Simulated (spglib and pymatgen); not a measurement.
Space group P6₃/mmc (No. 194); a = b = 5.411 Å, c = 4.285 Å, α = β = 90.00°, γ = 120.00°

```csv
atom,site,symmetry,x,y,z
Ru,6h,mm2,0.1666,0.3333,0.2500
Rh,2d,-6m2,0.6667,0.3333,0.2500
```

Question: List the strongest reflections for neutron radiation (λ = 1.5401 Å).

Answer: Simulated powder pattern, neutron, λ = 1.5401 Å (kinematic, ideal powder, no thermal factors, coherent scattering alone; the 30 strongest lines at most, above 1 %, up to 2θ = 90°):

```json
[
 {"2θ (°)": "38.37", "d (Å)": "2.343", "I/Imax (%)": "21", "hkl": "(2 0 -2 0)"},
 {"2θ (°)": "42.12", "d (Å)": "2.143", "I/Imax (%)": "24", "hkl": "(0002)"},
 {"2θ (°)": "43.99", "d (Å)": "2.056", "I/Imax (%)": "100", "hkl": "(2 0 -2 1)"},
 {"2θ (°)": "58.29", "d (Å)": "1.581", "I/Imax (%)": "21", "hkl": "(2 0 -2 2)"},
 {"2θ (°)": "69.39", "d (Å)": "1.353", "I/Imax (%)": "33", "hkl": "(2 2 -4 0)"},
 {"2θ (°)": "78.30", "d (Å)": "1.220", "I/Imax (%)": "42", "hkl": "(2 0 -2 3)"},
 {"2θ (°)": "82.18", "d (Å)": "1.172", "I/Imax (%)": "6.7", "hkl": "(4 0 -4 0)"},
 {"2θ (°)": "84.62", "d (Å)": "1.144", "I/Imax (%)": "52", "hkl": "(2 2 -4 2)"},
 {"2θ (°)": "85.90", "d (Å)": "1.130", "I/Imax (%)": "38", "hkl": "(4 0 -4 1)"}
]
```

The structure is the DFT-relaxed one (GGA, GGA+U or r2SCAN) of Materials Project entry mp-1186926. Analysis: spglib and pymatgen, 0.01 Å.
